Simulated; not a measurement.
Space group Pm-3m (No. 221); a = b = c = 3.0786 Å, α = β = γ = 90.00°

```csv
atom,site,symmetry,x,y,z
Nb,1a,m-3m,0.0000,0.0000,0.0000
P,1b,m-3m,0.5000,0.5000,0.5000
```

In a 2×2×2 supercell of the conventional cell, repeated periodically, the P atom at (0.5000, 0.5000, 0.5000) of the first cell is replaced by Sc; no atom relaxes.

### Question
Give the symmetry of the changed crystal and its independent sites.

### Answer
Cubic, point group m-3m (order 48, from 48), Pearson symbol cP16. (No energy is implied.) Sites in one of the equivalent settings:

Space group Pm-3m (No. 221); a = 6.1571 Å, b = 6.1571 Å, c = 6.1571 Å, α = 90.00°, β = 90.00°, γ = 90.00°

```csv
atom,site,symmetry,x,y,z
Nb,8g,.3m,0.2500,0.2500,0.2500
Sc,1a,m-3m,0.0000,0.0000,0.0000
P,3d,4/mm.m,0.0000,0.0000,0.5000
P,3c,4/mm.m,0.0000,0.5000,0.5000
P,1b,m-3m,0.5000,0.5000,0.5000
```

The structure was relaxed: PBEsol, not spin-polarised, no dispersion term. The cell is a decorated prototype, which may or may not be a known phase. By spglib and pymatgen, symprec 0.01 Å.
